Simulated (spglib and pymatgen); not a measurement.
This cell was written in a non-standard basis with a shifted origin.

```
CELL_PARAMETERS angstrom
      6.86774     0.00000     0.00000
      7.59712     7.16925     0.00000
     -4.40397     2.56965     7.00363
ATOMIC_POSITIONS crystal
  O  0.97671 0.74610 0.88605
  O  0.03591 0.12250 0.96545
  O  0.52221 0.26370 0.04835
  O  0.00391 0.26020 0.28305
  O  0.53551 0.67490 0.08715
  O  0.27911 0.40540 0.29645
  O  0.84631 0.87190 0.19035
  O  0.82011 0.47600 0.87335
  O  0.43671 0.79370 0.38915
  O  0.74751 0.99070 0.49235
  O  0.76081 0.40190 0.53115
  O  0.24711 0.54310 0.61405
  O  0.30631 0.91950 0.69345
  O  0.46291 0.18960 0.70615
  Pd 0.14151 0.33280 0.78975
  Pd 0.64151 0.33280 0.28975
  Sm 0.01551 0.93640 0.05795
  Sm 0.77431 0.19070 0.64495
  Sm 0.92311 0.50570 0.41035
  Sm 0.51001 0.95850 0.57535
  Sm 0.35991 0.15990 0.16915
  Sm 0.50871 0.47490 0.93455
  Sm 0.26751 0.72920 0.52155
  Sm 0.77301 0.70710 0.00415
```

Task: What is the symmetry of this crystal? Give space group, standard cell and sites.

Result: Triclinic, point group -1, Pearson symbol aP24; the primitive cell holds 24 atoms. Sites, in one of the equivalent choices of origin:

Space group P-1 (No. 2); a = 6.868 Å, b = 7.206 Å, c = 7.856 Å, α = 69.08°, β = 71.72°, γ = 84.19°

```
atom  site  symmetry       x       y       z
----  ----  --------  ------  ------  ------
Sm      2i         1  0.7914  0.3743  0.2144
Sm      2i         1  0.3645  0.1421  0.1448
Sm      2i         1  0.2094  0.6036  0.2682
Sm      2i         1  0.3339  0.1729  0.6206
Pd      1a        -1  0.0000  0.0000  0.0000
Pd      1b        -1  0.0000  0.0000  0.5000
O       2i         1  0.7035  0.0726  0.5067
O       2i         1  0.1522  0.4133  0.0963
O       2i         1  0.5084  0.7897  0.1757
O       2i         1  0.4387  0.3421  0.2974
O       2i         1  0.0530  0.9309  0.2586
O       2i         1  0.7382  0.1432  0.0836
O       2i         1  0.1567  0.4609  0.5994
```

Structure: Materials Project mp-1208908, relaxed with DFT. Analysis: spglib and pymatgen, 0.01 Å.
